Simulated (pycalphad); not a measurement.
Source of the numbers: pycalphad with the COST 507 light-alloy database (1999); pressure 1 atm. The data set is of 1999 and partly superseded.

**Question.** How does the equilibrium phase assembly of Li-0.22Al (at.%) change on cooling from 600 K to 300 K?

**Answer.** 
```json
[
 {"T (K)": "452.5", "phases above": "LIQUID", "phases below": "BCC_A2 + LIQUID"},
 {"T (K)": "447.9", "phases above": "BCC_A2 + LIQUID", "phases below": "AL4LI9 + BCC_A2"}
]
```
Changes were sought between steps of 10 K, so a narrower field can be missed.

Database names, with the compositions (at.%) that they take in these runs: AL4LI9: Li 69 Al 31. BCC_A2 is bcc.
